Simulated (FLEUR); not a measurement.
A self-consistent single point of HgSe (F-43m, 2 atoms in the cell) with FLEUR.

Level of theory: FLEUR with PBE, all-electron FLAPW (FLEUR), scalar-relativistic valence with spin-orbit coupling in second variation.

```
HgSe
1.0
    0.00000     2.99106     2.99106
    2.99106     0.00000     2.99106
    2.99106     2.99106     0.00000
Hg Se
1 1
Direct
  0.00000   0.00000   0.00000
  0.25000   0.25000   0.25000
```

Reference input (self-consistent single point, DFT, PBE, all-electron FLAPW (FLEUR), scalar-relativistic valence): Kmax = 3.4 1/bohr; GmaxXC = 11.9 1/bohr; xcFunctional = pbe; jspins = 1; l_soc = F; mode = hist; fermiSmearingEnergy = 0.00073499 Htr; mesh (inpgen div1-3) = 8 8 8; inpgen gamma flag = true; Gmax = 11.9 1/bohr; numbands = 0; maxIterBroyd = 15. This run's input differs from it in these lines:

```diff
@@ -15,2 +15,3 @@
 &kpt div1=8 div2=8 div3=8 gamma=t /
+&soc 0.0 0.0 /
 &end /
@@ -28,5 +29,5 @@
       <magnetism jspins="1"/>
-      <soc l_soc="F" theta="0.0" phi="0.0" spav="F"/>
+      <soc l_soc="T" theta="0.0" phi="0.0" spav="F"/>
       <expertModes spex="0" secvar="F"/>
-      <geometryOptimization l_f="T" forcealpha="1.0" forcemix="BFGS" epsdisp="0.00001" epsforce="0.00001"/>
+      <geometryOptimization l_f="F" forcealpha="1.0" forcemix="BFGS" epsdisp="0.00001" epsforce="0.00001"/>
       <ldaU l_linMix="F" mixParam="0.05" spinf="1.0"/>
```

Log, with long lists cut:

```
 Iteration:     1   Distance:      10.31982669 me/bohr^3
 Iteration:     2   Distance:       9.45602801 me/bohr^3
 Iteration:     3   Distance:       4.89164760 me/bohr^3
 Iteration:     4   Distance:       1.40680251 me/bohr^3
 Iteration:     5   Distance:       1.03270591 me/bohr^3
   [... 71 lines left out ...]
 Iteration:    77   Distance:       0.00013559 me/bohr^3
 Iteration:    78   Distance:       0.00013051 me/bohr^3
 Iteration:    79   Distance:       0.00015790 me/bohr^3
 Iteration:    80   Distance:       0.00031398 me/bohr^3
 Run finished successfully
 Stop message:
   all done

[file out, last iteration]
             iter=     80
[...]
          total density-effective poten   -3.8702913287E+04
          total charge density-energy d   -4.6184081621E+02
 Updated energy parameters for spin:           1
[...]
 fermi energy and band-weighting factors:
   [... 11 lines left out ...]

[...]
FERMIE:
   [... lines left out ...]
          first approx. to ef    (T=0)  :   0.209701 htr   (energy of the highest occ. eigenvalue)
FERHIS:  Fermi-Energy by histogram:
          bandgap                     :   0.000000 htr
          charge neutrality (T=0)     :   0.000000    (zero if the highest occ. eigenvalue is "entirely" occupied)
     EF_NEWTON:  Adjust Fermi-Energy by Newton-Method.
 Direct bandgap for spin            1 :    2.5797920893677356E-002  Htr
   [... lines left out ...]
 ---->    total energy=                   -22092.0945770769 htr
 ---->    (input%tkb*entropy) TS=              0.0000042189 htr
 ---->    free energy=                    -22092.0945812958 htr
      extrapolation for T->0
 ---->    total electron energy=          -22092.0945791863 htr
 ***** TOTAL FORCES ON ATOMS *****
 TOTAL FORCE FOR ATOM TYPE=  1  X=  0.000   Y=  0.000   Z=  0.000
                       FX_TOT= 0.000000 FY_TOT= 0.000000 FZ_TOT= 0.000000
 TOTAL FORCE FOR ATOM TYPE=  2  X=  2.826   Y=  2.826   Z=  2.826
                       FX_TOT= 0.000000 FY_TOT= 0.000000 FZ_TOT= 0.000000
No new postions, force convergence required= 0.00001; max force distance= 0.00000
---->    distance of charge densities for spin  1                 it=   80:     0.000314 me/bohr**3
GENERALIZED ANDERSON MIXING: alpha=   0.05000 History-length=9
     ******* it= 80  is completed********
```

The run ended unconverged after 80 iterations. 

The starting cell has typed, rounded lattice constants, without a prior relaxation at this level. Its lattice was rescaled by a random factor within 2.5 % of one. Values depend on the basis (sphere radii, cutoffs, local orbitals), which need not be converged.

Cost on one core of a shared machine: roughly 10 min.
